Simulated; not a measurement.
A worked fit of the energy of slabs against their depth, with one run withheld: a (100) slab of KF (cut from a parent of space group no. 225; 4 atoms in the cell)

```
CELL_PARAMETERS angstrom
      3.80194     0.00000     0.00000
     -3.80194     3.80194     0.00000
      0.00000     0.00000    16.68839
ATOMIC_POSITIONS crystal
  F  0.00000 0.00000 0.41945
  F  0.00000 0.50000 0.58055
  K  0.00000 0.00000 0.58055
  K  0.00000 0.50000 0.41945
```
(The smallest cell of the table.)

Method of the run: PBE (plane waves, PAW).

Base settings: basis.ecutwfc = 420 eV; kpoints.mp_grid.grid = 8 8 1; hamiltonian.xc = pbe; hamiltonian.pseudopotentials = {kind: paw} (the program's default PAW files); scf.occupations.method = fermi_dirac; scf.occupations.width = 0.05 eV.

The starting cell has typed, rounded lattice constants, without a prior relaxation at this level. The slab is cut from that crystal, and its faces are unrelaxed. Its lattice was rescaled by up to half a per cent. Spin polarisation is off, though cut faces can carry moments; a gap of a slab can lie between surface states.

Deep slabs follow E = 2Aγ + N·e, so a straight line through E against N gives the surface energy without a separate bulk run; a round N·e is taken off to keep the numbers short. The area A is 14.455 Å².

| atoms N | E − N·(-1174.387 eV) (eV) |
|---|---|
| 4 | 0.2561 |
| 8 | 0.2046 |
| 12 | 0.1510 |
| 16 | ? |
| 20 | 0.0443 |
| 24 | -0.0092 |

Question: Fit the line to the 5 rows given and predict the withheld one.

Answer: Means: x̄ = 13.600, ȳ = 0.12936. Σ(x − x̄)(y − ȳ) = -3.658 and Σ(x − x̄)² = 275.2, so b = -0.01329 and a = ȳ − b·x̄ = 0.31010; γ = a/2A = 0.172 J/m² (unrelaxed) and e = -1174.4003 eV per atom. The largest residual of the fitted rows is 0.00084. At x = 16 the line gives 0.0975 eV. The run gave 0.0977 eV, a miss of 0.0002 eV. The rows were chosen because the form fits them, the withheld one included, so this shows the method and is no test of the form.

Keys are those of the program.
